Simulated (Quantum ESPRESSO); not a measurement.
```
CELL_PARAMETERS angstrom
      0.00000     5.67310     5.67310
      5.67310     0.00000     5.67310
      5.67310     5.67310     0.00000
ATOMIC_POSITIONS crystal
  K  0.75000 0.75000 0.75000
  K  0.25000 0.25000 0.25000
  Y  0.00000 0.00000 0.00000
  In 0.50000 0.50000 0.50000
  Cl 0.76748 0.23252 0.23252
  Cl 0.23252 0.76748 0.76748
  Cl 0.23252 0.76748 0.23252
  Cl 0.76748 0.23252 0.76748
  Cl 0.23252 0.23252 0.76748
  Cl 0.76748 0.76748 0.23252
```
The cell comes from the Materials Project (a computed structure). It is K2YInCl6 in Fm-3m; whether this form has been observed was not checked. Stability against distortions was not tested. The run has no spin polarisation.

A lattice sum over point charges, one formal value an element (K +1, Y +3, In +1, Cl -1), with no Sternheimer factor, costs far less than a self-consistent run. Taken along the main axis of each site's self-consistent tensor, it gives:

```json
[
 {"site": "Cl (atoms 5, 6, 7, 8, 9, 10)", "V along that axis, point charges (a.u.)": "0.042"}
]
```

Q: How do the values of the PAW reconstruction of the field gradient on a scalar-relativistic PBE ground state (a modified build of Quantum ESPRESSO, JTH datasets) compare?

A: 
```
site  Vzz, PAW (a.u.)  PAW over point charges
----  ---------------  ----------------------
Cl              0.427                      10
```
  Cores are frozen. Against all-electron runs on small test molecules, this scheme's |Vzz| missed by −3 to −9 % on Cl.
